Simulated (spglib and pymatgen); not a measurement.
Space group P-62m (No. 189); a = b = 7.2181 Å, c = 3.8553 Å, α = β = 90.00°, γ = 120.00°

```json
[
 {"atom": "Dy", "site": "3g", "symmetry": "m2m", "x": "0.4048", "y": "0.4048", "z": "0.5000"},
 {"atom": "Zn", "site": "3f", "symmetry": "m2m", "x": "0.0000", "y": "0.2497", "z": "0.0000"},
 {"atom": "Pd", "site": "2c", "symmetry": "-6..", "x": "0.3333", "y": "0.6667", "z": "0.0000"},
 {"atom": "Pd", "site": "1b", "symmetry": "-62m", "x": "0.0000", "y": "0.0000", "z": "0.5000"}
]
```

Expand the sites to the full conventional cell.

9 atoms, in fractional coordinates:

| atom | x | y | z |
|---|---|---|---|
| Dy | 0.0000 | 0.5952 | 0.5000 |
| Dy | 0.4048 | 0.4048 | 0.5000 |
| Dy | 0.5952 | 0.0000 | 0.5000 |
| Zn | 0.0000 | 0.2497 | 0.0000 |
| Zn | 0.2497 | 0.0000 | 0.0000 |
| Zn | 0.7503 | 0.7503 | 0.0000 |
| Pd | 0.3333 | 0.6667 | 0.0000 |
| Pd | 0.6667 | 0.3333 | 0.0000 |
| Pd | 0.0000 | 0.0000 | 0.5000 |

Coordinates from mp-1078837 of the Materials Project (computed, not measured). Analysis: spglib and pymatgen, 0.01 Å.
